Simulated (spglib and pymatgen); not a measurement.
Space group I-4m2 (No. 119); a = 3.9854 Å, b = 3.9854 Å, c = 9.8101 Å, α = 90.00°, β = 90.00°, γ = 90.00°

| atom | site | symmetry | x | y | z |
|---|---|---|---|---|---|
| Nd | 2a | -4m2 | 0.0000 | 0.0000 | 0.0000 |
| Fe | 2c | -4m2 | 0.0000 | 0.5000 | 0.2500 |
| Co | 2d | -4m2 | 0.5000 | 0.0000 | 0.2500 |
| Si | 4e | 2mm. | 0.0000 | 0.0000 | 0.3636 |

### Question
How many optical modes are there at Γ, of which symmetry, and which show in IR and Raman spectra?

### Answer
Point group -42m, 5 atoms in the primitive cell, 15 modes. Γ = A1 + 4B2 + 5E. Acoustic: B2 + E. IR active: 3B2 + 4E. Raman active: A1 + 3B2 + 4E. Silent: none. (Labels as in phonopy's character tables, standard setting.)

The structure is the DFT-relaxed one (GGA, GGA+U or r2SCAN) of Materials Project entry mp-1220157. Worked out with spglib and pymatgen to 0.01 Å.
